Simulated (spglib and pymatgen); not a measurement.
**HfMn structure problem**

HfMn: cubic, a = 11.6275 Å, b = 11.6275 Å, c = 11.6275 Å, α = 90.00°, β = 90.00°, γ = 90.00°.

Question: Compute d for (0 3 -2) and (110) and their interplanar angle.

Answer: d(0 3 -2) = 3.225 Å, d(110) = 8.222 Å, angle between normals 54.0°; both lie in the zone [2 -2 -3].

Question: Give the spacings of the planes (0 -1 1) and (3 -1 0) and the angle between them.

Answer: d(0 -1 1) = 8.222 Å, d(3 -1 0) = 3.677 Å, angle between normals 77.1°; both lie in the zone [133].

Question: Give the spacings of the planes (331) and (133) and the angle between them.

Answer: d(331) = 2.668 Å, d(133) = 2.668 Å, angle between normals 37.9°; both lie in the zone [3 -4 3].

The structure is the DFT-relaxed one (GGA, GGA+U or r2SCAN) of Materials Project entry mp-1191460. (spglib and pymatgen; tolerance 0.01 Å.)
